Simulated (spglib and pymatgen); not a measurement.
**Al(MoS₂)₄: one structure**

A powder of Al(MoS$_{2}$)$_{4}$ is trigonal.

Simulated powder pattern, Co Kα, λ = 1.79026 Å (kinematic, ideal powder, no thermal factors, no anomalous dispersion; the 18 strongest lines at most, above 1 %, up to 2θ = 90°):

| 2θ (°) | I/Imax (%) |
|---|---|
| 18.11 | 100 |
| 18.36 | 35 |
| 21.01 | 22 |
| 35.03 | 17 |
| 35.16 | 32 |
| 35.44 | 15 |
| 42.77 | 95 |
| 46.58 | 20 |
| 46.91 | 11 |
| 52.75 | 10 |
| 52.95 | 21 |
| 53.55 | 9.9 |
| 56.33 | 23 |
| 56.52 | 21 |
| 56.81 | 12 |
| 61.73 | 31 |
| 62.45 | 28 |
| 78.01 | 11 |

Task: Index the lines and give the lattice centring and cell parameters.

Result: Centring R, a = b = 6.9796 Å, c = 16.8325 Å, α = β = 90.00°, γ = 120.00°. Lines: 18.11° (1 0 -1 1), 18.36° (0003), 21.01° (0 1 -1 2), 35.03° (0 2 -2 1), 35.16° (1 1 -2 3), 35.44° (0 1 -1 5), 42.77° (0 2 -2 4), 46.58° (2 1 -3 1), 46.91° (2 0 -2 5), 52.75° (3 0 -3 0), 52.95° (2 1 -3 4), 53.55° (0 1 -1 8), 56.33° (3 0 -3 3)+(0 3 -3 3), 56.52° (1 2 -3 5), 56.81° (0 2 -2 7), 61.73° (2 2 -4 0), 62.45° (2 0 -2 8), 78.01° (4 0 -4 4). The structure behind the pattern has space group R3m, hexagonal axes (No. 160); the lines alone need not fix it.

The structure is the DFT-relaxed one (GGA, GGA+U or r2SCAN) of Materials Project entry mp-554868. By spglib and pymatgen, symprec 0.01 Å.
